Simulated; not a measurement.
## What GeH2 (model cell, started as rutile) distorts into

Wanted: the energy along a soft mode of GeH2 (model cell, started as rutile) and the structure at the end.

Method: DFT PBEsol, scalar-relativistic, plane waves, PAW.

The structure was built from a prototype and need not be the compound's stable phase.

**1. The starting structure**

Symmetry: P4_2/mnm, No. 136, tetragonal system. Conventional cell: a = 4.316 Å, b = 4.316 Å, c = 3.250 Å, α = 90.00°, β = 90.00°, γ = 90.00°. Ge has 2 H at 1.89 Å nearest. H has 1 Ge at 1.89 Å nearest. Farther neighbours are not listed.

**2. Response at finite wavevector**

The cell comes from relaxations at this level that are not shown. Stability and thermal properties need the whole zone. Linear response on a 2×2×2 q mesh gives force constants as far as a supercell of that size would.

File input.yaml:

```yaml
crystal:
  lattice:
    - [4.3161536403, 0.0, 0.0]
    - [0.0, 4.3161536403, 0.0]
    - [0.0, 0.0, 3.2501309717]
  atoms:
    - { symbol: Ge, position: [0.0, 0.0, 0.0] }
    - { symbol: Ge, position: [0.5, 0.5, 0.5] }
    - { symbol: H, position: [0.3096270202, 0.3096270202, 0.0] }
    - { symbol: H, position: [0.6903729798, 0.6903729798, 0.0] }
    - { symbol: H, position: [0.8096270202, 0.1903729798, 0.5] }
    - { symbol: H, position: [0.1903729798, 0.8096270202, 0.5] }
kpoints:
  mp_grid: { grid: [8, 8, 10] }
hamiltonian:
  xc: pbesol
scf:
  occupations: { method: methfessel_paxton, width: 0.15 }
output:
  eigenvalues: true
phonons:
  method: dfpt
  qmesh: [2, 2, 2]
  temperatures: { t_max: 1000, t_step: 50 }
  qpath:
    path:
      - [[0.0, 0.0, 0.0], [0.0, 0.5, 0.0], [0.5, 0.5, 0.0], [0.0, 0.0, 0.0], [0.0, 0.0, 0.5], [0.0, 0.5, 0.5], [0.5, 0.5, 0.5], [0.0, 0.0, 0.5]]
      - [[0.0, 0.5, 0.0], [0.0, 0.5, 0.5]]
      - [[0.5, 0.5, 0.0], [0.5, 0.5, 0.5]]
    npoints: 10
```

Run with:

```
$ dft run input.yaml --threads 8 --pin off --max-ram 14336MiB --backend cpu --events-out ev --progress --plain --runs-dir out
```

Numbers of over 12 decimals in the logs are rounded to 6 here.

Output:

```text
Warning: phonons: the dynamical matrix that this run interpolates holds no multipole term above the dipole-dipole one, and a site of this crystal is no centre of inversion, so its interpolated transverse optical and acoustic branches and sound speeds can stay off near Gamma, and the density of states and the thermodynamics with them. What a run solves at a wave vector of phonons.qpoints, Gamma apart, where the deck admits one, is free of this, and under fd what a larger phonons.supercell samples
Engine: dft, aarch64-unknown-linux-gnu
Pseudopotentials: kind: paw
Pseudopotential: Ge, paw, valence charge 14, recommended cutoff 420 eV (normal), Ge.paw
Pseudopotential: H, paw, valence charge 1, recommended cutoff 420 eV (normal), H.paw
Functional definition: PBEsol
  exchange = pbesol_x
  correlation = pbesol_c
Crystal: 6 atoms, lattice volume = 60.547 Å³
Basis set: ecut = 420 eV, 1171 PW (Γ), exchange–correlation on 60×60×48 points (8 copies of the dense FFT grid, shifted against one another)
Bands: 22, of which v1, the nominal top of the filled ones, is band 16 counted from 1 (15 counted from 0)
Symmetry: 16 space group operations
k-points: 90 of 640
Non-local potential: Ge, projectors of the file, l = 0: 2, l = 1: 2, l = 2: 3, l = 3: 1
Non-local potential: H, projectors of the file, l = 0: 2, l = 1: 1
PAW form: soft (Blöchl's): semilocal exchange-correlation on the pseudo side does not see the compensation charge
PAW frozen core: Ge, regenerated for the run's functional, and the local potential with it (the file was generated under x = pbe(κ = 0.804, μ = 0.219515), c = pbe(β = 0.066725))
PAW one-centre angular grid: Ge, 590 points (default); XC on 64 Gauss nodes
PAW one-centre angular grid: H, 110 points (default); XC on 64 Gauss nodes
Initial density: superposition of atomic densities (neutral atoms: chi_scale 0, normalization atom), corrected by the library's trained network
Initial wavefunctions: pseudopotential atomic-orbital guess
Functional: x = pbesol(κ = 0.804, μ = 0.123457), c = pbesol(β = 0.046)
SCF iter   1: F=—  HF=-8566.751557 eV  |F-HF|=—  |Δ(HF+E_count)|=         —  Δρ=7.97e-3  dr2=2.96e-2  ethr=1.77e-3  ⟨swp⟩=5.1  Hψ=8043  notcnv=0
preconditioner: auto → Kerker (q_TF=auto, 2.453 Å⁻¹)  [metal: Δε(μ)=0.047 eV  Ē_g=21.867 eV  σ=0.150 eV  W_gap=0.26  n_scr=18 (ndim 8)  ℏωp=27.0 eV  f_vac=0.000  D(μ)=1.41/eV (n_scr^D=6)]
SCF iter   2: F=—  HF=-8566.743470 eV  |F-HF|=—  |Δ(HF+E_count)|=   8.09e-3  S|Δr|=    0.00e0  Δρ=4.20e-3  dr2=8.70e-3  ethr=9.24e-5  ⟨swp⟩=1.0  Hψ=2700  notcnv=0
SCF iter   3: F=—  HF=-8566.740679 eV  |F-HF|=—  |Δ(HF+E_count)|=   2.79e-3  S|Δr|=    0.00e0  Δρ=6.81e-4  dr2=1.49e-4  ethr=2.72e-5  ⟨swp⟩=3.0  Hψ=3361  notcnv=0
SCF iter   4: F=—  HF=-8566.740524 eV  |F-HF|=—  |Δ(HF+E_count)|=   1.55e-4  S|Δr|=    0.00e0  Δρ=3.88e-4  dr2=5.42e-5  ethr=4.67e-7  ⟨swp⟩=2.2  Hψ=3143  notcnv=0
SCF iter   5: F=—  HF=-8566.740564 eV  |F-HF|=—  |Δ(HF+E_count)|=   3.99e-5  S|Δr|=    0.00e0  Δρ=1.68e-4  dr2=1.13e-5  ethr=1.70e-7  ⟨swp⟩=2.0  Hψ=3320  notcnv=0
SCF iter   6: F=—  HF=-8566.740555 eV  |F-HF|=—  |Δ(HF+E_count)|=   9.28e-6  S|Δr|=    0.00e0  Δρ=5.09e-5  dr2=1.46e-6  ethr=3.53e-8  ⟨swp⟩=2.0  Hψ=3251  notcnv=0
SCF iter   7: F=—  HF=-8566.740554 eV  |F-HF|=—  |Δ(HF+E_count)|=   6.74e-7  S|Δr|=    0.00e0  Δρ=5.37e-6  dr2=3.10e-8  ethr=4.58e-9  ⟨swp⟩=2.0  Hψ=3320  notcnv=0
SCF iter   8: F=—  HF=-8566.740554 eV  |F-HF|=—  |Δ(HF+E_count)|=   3.86e-9  S|Δr|=    0.00e0  Δρ=2.04e-6  dr2=1.56e-9  ethr=9.69e-11  ⟨swp⟩=2.0  Hψ=3321  notcnv=0
SCF iter   9: F=—  HF=-8566.740554 eV  |F-HF|=—  |Δ(HF+E_count)|=  6.20e-10  S|Δr|=    0.00e0  Δρ=2.65e-7  dr2=3.22e-11  ethr=4.88e-12  ⟨swp⟩=2.0  Hψ=2918  notcnv=0
SCF iter  10: F=-8566.740554 eV  HF=-8566.740554 eV  |F-HF|=1.82e-12  |Δ(HF+E_count)|=  1.27e-11  S|Δr|=    0.00e0  Δρ=2.48e-8  dr2=3.82e-13  ethr=1.00e-12  ⟨swp⟩=7.4  Hψ=8478  notcnv=0
SCF 1 converged in 10 iterations: F = -8566.740554 eV  dr2 = 3.82e-13
  greatest PAW one-centre occupation: 0.998 electrons in one spin orbital (limit 2), on the Ge atom at site 0 (counted from 0), in its partial waves of l = 2
Initial density: read from a saved state, or passed on in memory by an earlier SCF of this step, an earlier step, the calling program or the single point that the run made first
iter 1 solved again at ethr=1.21e-7 eV; its pass at ethr=3.10e-3 eV (dr2=3.86e-5 eV) is discarded
SCF iter   1: F=—  HF=-8566.740554 eV  |F-HF|=—  |Δ(HF+E_count)|=         —  Δρ=3.32e-7  dr2=5.64e-11  ethr=1.21e-7  ⟨swp⟩=2.9  Hψ=12697  notcnv=0
eigensolver tolerance schedule: the retry pair's looser diagonalisation over-reported the residual by 683943.40 of it (diagonalisation noise at an unbounded share of the residual, at the tolerance the schedule requests for it); recorded, not acted on — ethr = c·dr2/N_el stays at c = 1.0e-1
preconditioner: auto → Kerker (q_TF=auto, 2.453 Å⁻¹)  [metal: Δε(μ)=0.062 eV  Ē_g=21.840 eV  σ=0.150 eV  W_gap=0.34  n_scr=18 (ndim 8)  ℏωp=27.0 eV  f_vac=0.000  D(μ)=1.35/eV (n_scr^D=6)]
SCF iter   2: F=—  HF=-8566.740554 eV  |F-HF|=—  |Δ(HF+E_count)|=   1.20e-7  S|Δr|=    0.00e0  Δρ=2.88e-7  dr2=3.19e-11  ethr=1.00e-12  ⟨swp⟩=3.1  Hψ=4679  notcnv=0
SCF iter   3: F=—  HF=-8566.740554 eV  |F-HF|=—  |Δ(HF+E_count)|=  4.91e-11  S|Δr|=    0.00e0  Δρ=1.48e-7  dr2=9.69e-12  ethr=1.00e-12  ⟨swp⟩=1.9  Hψ=4951  notcnv=0
SCF iter   4: F=-8566.740554 eV  HF=-8566.740554 eV  |F-HF|=5.46e-12  |Δ(HF+E_count)|=  1.09e-11  S|Δr|=    0.00e0  Δρ=7.08e-8  dr2=2.67e-12  ethr=1.00e-12  ⟨swp⟩=2.0  Hψ=3777  notcnv=0
SCF 2 converged in 4 iterations: F = -8566.740554 eV  dr2 = 2.67e-12
  greatest PAW one-centre occupation: 0.998 electrons in one spin orbital (limit 2), on the Ge atom at site 1 (counted from 0), in its partial waves of l = 2
phonons: the bands overlap, so this run is a metal and interpolates without the dipole-dipole term. If the crystal is really an insulator or semiconductor, its LO-TO splitting is missing
NSCF: frozen V_eff on 90 k-points
NSCF: frozen V_eff on 204 k-points
DFPT response loops at q = (0, 0, 0) (fractional): preconditioner auto → Kerker (q_TF=auto, 2.453 Å⁻¹) (partly filled bands, converged f_vac=0.000); β = 1.00, the filter's whole step (`scf.mixing.beta` (0.50) is not read by the response loops under this deck's `scf.mixing.preconditioner`; to damp them name `kerker` or `kerker_dos`, under which they read `scf.mixing.beta`, and type it under 1.00, their step now; both keys bind the ground state too); Broyden in place of MSR1
NSCF: frozen V_eff on 408 k-points
DFPT response loops at q = (0, 0, -0.5) (fractional): mixed as the last ones told, above
NSCF: frozen V_eff on 408 k-points
DFPT response loops at q = (0, -0.5, 0) (fractional): mixed as the last ones told, above
NSCF: frozen V_eff on 408 k-points
DFPT response loops at q = (0, -0.5, -0.5) (fractional): mixed as the last ones told, above
NSCF: frozen V_eff on 408 k-points
DFPT response loops at q = (-0.5, -0.5, 0) (fractional): mixed as the last ones told, above
NSCF: frozen V_eff on 408 k-points
DFPT response loops at q = (-0.5, -0.5, -0.5) (fractional): mixed as the last ones told, above
SCF converged after 10 iterations
Stability not checked: this state was not tested for a lower state beside it, because cold or Methfessel-Paxton smearing, or corrected tetrahedra, fill the levels in a way that the test cannot read (fill_not_monotonic; see scf.lower_state_search)
Free energy (F): -8566.740554 eV
Harris-Foulkes:  -8566.740554 eV  (|F-HF|=1.82e-12)
Internal energy: -8566.739779 eV  (E = F + TS)
E sigma→0 (E₀):  -8566.740360 eV
Entropy (-TS):   -0.000775 eV (-0.129 meV/atom)
Fermi energy:    7.140968 eV
--- Per-component energies (eV) ---
  E_band       = -346.082914
  E_kinetic    = 271.396179
  E_local      = -4920.341938  (includes V_loc(G=0)·N_el)
  E_nonlocal   = 838.221638
  E_hartree    = 2125.827608
  E_xc         = -184.217509
  E_vxc        = -173.844619  (∫ρ·V_xc dr)
  E_paw        = -3951.527377  (= ΣΔE_a)
  E_vpaw       = -613.166150  (= ΣTr[D̂ρ^β])
  E_aug_tail   = -0.003212  (compensation charges beyond the density's cutoff)
  E_ewald      = -2747.931040
  E_core_change = 1.835872  (= ΣΔE_core)
  E_smearing   = -0.000775  (= −TS)
  E_closure    = 0.000000  (closes the sum)
  Σ components = -8566.740554   (vs F -8566.740554, Δ=0.00e0)
--- Band table (eV; the first three rows and the last of 90) ---
  k-point 0: bands = [... 12 lower, 1.0863, 1.0863, 5.4195, 8.5799, 9.0323, 9.8880, 9.8880, 12.3198, ... 2 higher]
  k-point 1: bands = [... 12 lower, 1.2048, 1.2048, 4.4086, 9.1704, 9.2129, 9.9352, 9.9352, 10.6166, ... 2 higher]
  k-point 2: bands = [... 12 lower, 1.5470, 1.5470, 2.6241, 8.4250, 9.5849, 9.8609, 9.8609, 10.1129, ... 2 higher]
  k-point 89: bands = [... 12 lower, 1.2300, 1.2300, 1.7669, 1.7669, 5.5296, 5.5296, 13.9744, 13.9744, ... 2 higher]
--- Phonons (Γ-DFPT): 4 representative perturbations + reference (Σ response iterations 15) ---
  ASR residual: 1.188e-5 → 0.000e0 eV/Å²; symmetrization residual: 2.792e-7 eV/Å²
  ASR residual per site (eV/Å²): 1.19e-5 1.19e-5 3.40e-6 3.40e-6 3.40e-6 3.40e-6
  Γ frequencies (cm⁻¹): -553.27 -395.54 0.00 0.00 0.00 95.89 175.40 175.40 296.63 355.77 355.77 558.85 558.85 607.97 607.97 722.24 881.82 1121.42
--- Phonons (arbitrary-q DFPT): 6 irreducible q on the 2×2×2 mesh ---
  q = [0.0000, 0.0000, 0.0000] (star 1, of the zone-centre solve; hermiticity 1.15e-7, symmetrization 3.24e-12): -553.27 -395.54 -0.00 -0.00 0.00 95.89 175.40 175.40 296.63 355.77 355.77 558.85 558.85 607.97 607.97 722.24 881.82 1121.42
  q = [0.0000, 0.0000, -0.5000] (star 1, 4 solved perturbations in 660 linear systems a pass and spin channel, the states on 204 of 640 k-point pairs; hermiticity 5.77e-8, symmetrization 1.09e-12): -828.53 -828.53 80.52 80.52 108.16 108.16 173.81 173.81 308.02 308.02 365.11 365.11 527.94 527.94 673.22 673.22 979.75 979.75
  q = [0.0000, -0.5000, 0.0000] (star 2, 6 solved perturbations on 204 of 640 k-point pairs; hermiticity 1.29e-7, symmetrization 5.29e-13): -329.54 -329.54 41.99 41.99 99.83 99.83 106.50 106.50 394.93 394.93 531.85 531.85 616.22 616.22 672.61 672.61 944.91 944.91
  q = [0.0000, -0.5000, -0.5000] (star 2, 6 solved perturbations on 204 of 640 k-point pairs; hermiticity 3.90e-8, symmetrization 7.09e-14): -675.59 -675.59 10.90 10.90 93.24 93.24 179.52 179.52 374.44 374.44 483.49 483.49 555.00 555.00 729.10 729.10 1009.57 1009.57
  q = [-0.5000, -0.5000, 0.0000] (star 1, 4 solved perturbations in 660 linear systems a pass and spin channel, the states on 204 of 640 k-point pairs; hermiticity 4.12e-8, symmetrization 1.21e-12): -450.78 -450.78 -136.08 -136.08 53.97 53.97 62.18 62.18 190.35 190.35 490.07 490.07 553.72 553.72 574.70 574.70 980.04 980.04
  q = [-0.5000, -0.5000, -0.5000] (star 1, 4 solved perturbations in 660 linear systems a pass and spin channel, the states on 204 of 640 k-point pairs; hermiticity 3.36e-8, symmetrization 8.91e-13): -785.88 -785.88 68.41 68.41 114.43 114.43 175.21 175.21 351.14 351.14 493.57 493.57 574.14 574.14 607.81 607.81 965.70 965.70
  sum rule: each row above includes the acoustic sum rule's correction from the zone centre's row sums; it moved no ω² by more than (0.98 cm⁻¹)²
  mesh force constants: q→R imaginary residual 2.86e-17; ASR residual 1.188e-5 → 0.000e0 eV/Å²; symmetrization residual 2.220e-15 eV/Å²
  interpolated dispersion: 93 rows × 18 modes
  density of states and harmonic sums: on the 14×14×20 q-mesh, interpolated from the force constants of a 2×2×2 supercell (no non-analytic term)
  largest difference from the sums on the solved wave vectors: F 5.10e-2 eV, S 5.99e-5 and C_V 3.73e-5 eV/K
  zero-point energy: 0.396150 eV/cell   skipped modes (ω ≤ 0): 998, of them read as no rigid motion or as one in doubt: 995 (2.485e0 modes/cell left out, lowest -828.53 cm⁻¹)   left out of the sums: 1.38e-1 of the cell's modes: C_V's classical limit lies that fraction below 3 k_B per atom; for a crystal, a wire or a layer, F and S can be off by more, and a phonons.interpolated_qmesh denser along its periods is the remedy for the sampling
```

Wall time 88 s (8 threads of Arm Neoverse V2, shared host); peak memory 1 GiB.

The column dr2 measures how far the density is from self-consistency, as an energy; F and HF (Harris–Foulkes) agree once it is small.

This step gave:

```
volume per atom                                         : 10.09 Å³
gap on the k-mesh                                       : 0 eV
sum-rule residual before enforcement                    : 1.19e-5 eV/Å²
lowest frequency on the path                            : -828.5 cm⁻¹
point group                                             : 4/mmm
highest frequency on the path or at a solved wavevector : 1121 cm⁻¹
highest optical mode at the zone centre (no LO-TO term) : 1121 cm⁻¹
lowest optical zone-centre mode                         : -553.3 cm⁻¹
lowest mode on the q mesh (acoustic modes at Γ apart)   : -828.5 cm⁻¹
```

Frequencies (cm⁻¹) solved at each irreducible wavevector; negative means imaginary. Frequencies by wavevector, by row:

```
q in reciprocal lattice units  star  mode 1  mode 2  mode 3  mode 4  mode 16  mode 17  mode 18
                        0 0 0     1  -553.3  -395.5       0       0    722.2    881.8     1121
                     0 0 -0.5     1  -828.5  -828.5    80.5    80.5    673.2    979.8    979.8
                     0 -0.5 0     2  -329.5  -329.5      42      42    672.6    944.9    944.9
                  0 -0.5 -0.5     2  -675.6  -675.6    10.9    10.9    729.1     1010     1010
                  -0.5 -0.5 0     1  -450.8  -450.8  -136.1  -136.1    574.7      980      980
               -0.5 -0.5 -0.5     1  -785.9  -785.9    68.4    68.4    607.8    965.7    965.7
```

Interpolated from a 2×2×2 q mesh, rough between the solved points. Phonon branches along the path, in cm⁻¹:

```
    point  branch 1  branch 2  branch 3  branch 4  branch 15  branch 16  branch 17  branch 18
        Γ      -553      -396         0         0        608        722        882       1121
  halfway      -472      -347       -16        29        615        703        831       1088
        X      -330      -330        42        42        673        673        945        945
  halfway      -395      -395        53        53        614        614        967        967
        M      -451      -451      -136      -136        575        575        980        980
  halfway      -454      -347        11        24        637        665        820       1070
        Γ      -553      -396         0         0        608        722        882       1121
  halfway      -400      -400      -318      -128        575        667        904       1073
        Z      -828      -828        80        80        673        673        980        980
  halfway      -756      -756        84        84        699        699        996        996
        R      -676      -676        11        11        729        729       1010       1010
  halfway      -733      -733        78        78        670        670        989        989
        A      -786      -786        68        68        608        608        966        966
  halfway      -764      -721        40        80        678        688        988        998
        Z      -828      -828        80        80        673        673        980        980
jump to X      -330      -330        42        42        673        673        945        945
  halfway      -226      -226       -29       -29        686        686        974        974
        R      -676      -676        11        11        729        729       1010       1010
jump to M      -451      -451      -136      -136        575        575        980        980
  halfway      -400      -400      -187      -187        566        566        967        967
        A      -786      -786        68        68        608        608        966        966
```

Symmetry leaves 6 wavevectors to solve. The lowest mode among them, the acoustic zeros apart, lies at q = (0, 0, -0.5) and is imaginary, 828.5i cm⁻¹, so the energy falls along it.

**3. The mode frozen in, largest atomic shift 0 Å**

The mode followed lies at q = (0, 0, -0.5) with frequency 828.5i cm⁻¹ and is 2-fold degenerate, the softest among the wavevectors solved. At small amplitude the distorted cell has space group no. 92 by a symmetry search on the positions. The undistorted cell that holds it gives the zero of energy on the same k mesh.

System of this step: GeH2 (model cell, started as rutile). The structure is tetragonal, space group P4_2/mnm (No. 136). Conventional cell: a = 4.316 Å, b = 4.316 Å, c = 3.250 Å, α = 90.00°, β = 90.00°, γ = 90.00°. Nearest to Ge lie 2 H at 1.89 Å. Nearest to H lie 1 Ge at 1.89 Å. Farther neighbours are not listed.

File input.yaml:

```yaml
crystal:
  lattice:
    - [4.3161536403, 0.0, 0.0]
    - [0.0, 4.3161536403, 0.0]
    - [0.0, 0.0, 6.5002619433]
  atoms:
    - { symbol: Ge, position: [0.0, 0.0, 0.0] }
    - { symbol: Ge, position: [0.0, 0.0, 0.5] }
    - { symbol: Ge, position: [0.5, 0.5, 0.25] }
    - { symbol: Ge, position: [0.5, 0.5, 0.75] }
    - { symbol: H, position: [0.3096270202, 0.3096270202, 0.0] }
    - { symbol: H, position: [0.3096270202, 0.3096270202, 0.5] }
    - { symbol: H, position: [0.6903729798, 0.6903729798, 0.0] }
    - { symbol: H, position: [0.6903729798, 0.6903729798, 0.5] }
    - { symbol: H, position: [0.8096270202, 0.1903729798, 0.25] }
    - { symbol: H, position: [0.8096270202, 0.1903729798, 0.75] }
    - { symbol: H, position: [0.1903729798, 0.8096270202, 0.25] }
    - { symbol: H, position: [0.1903729798, 0.8096270202, 0.75] }
kpoints:
  mp_grid: { grid: [8, 8, 6] }
hamiltonian:
  xc: pbesol
scf:
  occupations: { method: methfessel_paxton, width: 0.15 }
output:
  forces: true
  stress: true
  eigenvalues: true
```

Output:

```text
[...]
Crystal: 12 atoms, lattice volume = 121.095 Å³
Basis set: ecut = 420 eV, 2333 PW (Γ), exchange–correlation on 60×60×90 points (8 copies of the dense FFT grid, shifted against one another)
Bands: 44, of which v1, the nominal top of the filled ones, is band 32 counted from 1 (31 counted from 0)
Symmetry: 32 space group operations
[...]
k-points: 60 of 384
[...]
k-point 0: bands = [... 28 lower, 3.0835, 3.0835, 5.4192, 7.5209, 7.5209, 8.5810, 9.0336, 9.8896, ... 8 higher]
  k-point 1: bands = [... 28 lower, 2.6751, 4.3255, 4.6733, 7.8521, 7.8521, 9.0603, 9.1296, 9.9253, ... 8 higher]
  k-point 2: bands = [... 28 lower, 2.2482, 3.2291, 5.7636, 8.6684, 8.6684, 9.1472, 9.4174, 9.8237, ... 8 higher]
  k-point 59: bands = [... 28 lower, 4.5182, 4.5182, 4.5182, 4.5182, 8.2891, 8.2891, 8.2891, 8.2891, ... 8 higher]
[key lines of the parts left out:]
SCF converged after 8 iterations
Free energy (F): -17133.494864 eV
Fermi energy:    7.168250 eV
P = ⅓ Tr σ = -0.0056 GPa (-0.056 kbar)
```

Wall time 2.5 s (8 threads); peak memory 0.66 GiB; 18 s of CPU time.

This step gave:

- pressure: -0.005586 GPa
- energy from the undistorted cell: 0 meV/atom

The run ends at a pressure of -0.01 GPa, with forces up to 0.013 eV/Å.

(Continued in part 2 of 2.)

[Logs are printed without paths, hosts, clocks, repeated set-up lines and the standing remarks that a program may print on its own settings, such as how far it seeks lower states.]

[Hosts, paths, dates, database ids (printed as entryN), source tags and the programs' standing remarks are cut or masked in the printed files.]
